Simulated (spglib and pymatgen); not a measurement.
Space group P6/mmm (No. 191); a = b = 4.965 Å, c = 3.481 Å, α = β = 90.00°, γ = 120.00°

| atom | site | symmetry | x | y | z |
|---|---|---|---|---|---|
| Gd | 1a | 6/mmm | 0.0000 | 0.0000 | 0.0000 |
| Cd | 2d | -6m2 | 0.3333 | 0.6667 | 0.5000 |

Q: List all atoms of the conventional cell.

A: 3 atoms, in fractional coordinates:

| atom | x | y | z |
|---|---|---|---|
| Gd | 0.0000 | 0.0000 | 0.0000 |
| Cd | 0.3333 | 0.6667 | 0.5000 |
| Cd | 0.6667 | 0.3333 | 0.5000 |

Structure: Materials Project mp-20965, relaxed with DFT. By spglib and pymatgen, symprec 0.01 Å.
